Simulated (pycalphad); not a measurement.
## Phase fractions of Al-5.4Sn (at.%)

All values are pycalphad results on the COST 507 light-alloy database (1999) (1 atm), not direct measurements. The database dates from 1999; later assessments differ in places, in temperatures and in the compounds included. Phase fractions are per mole of atoms.

| T (°C) | liquid | fcc | bct (Sn) |
|---|---|---|---|
| 647 | 1.000 | - | - |
| 607 | 0.395 | 0.605 | - |
| 567 | 0.100 | 0.900 | - |
| 527 | 0.079 | 0.921 | - |
| 487 | 0.070 | 0.930 | - |
| 447 | 0.064 | 0.936 | - |
| 407 | 0.061 | 0.939 | - |
| 367 | 0.059 | 0.941 | - |
| 327 | 0.057 | 0.943 | - |
| 287 | 0.056 | 0.944 | - |
| 247 | 0.055 | 0.945 | - |
| 207 | - | 0.946 | 0.054 |
| 167 | - | 0.946 | 0.054 |
| 127 | - | 0.946 | 0.054 |
| 87 | - | 0.946 | 0.054 |
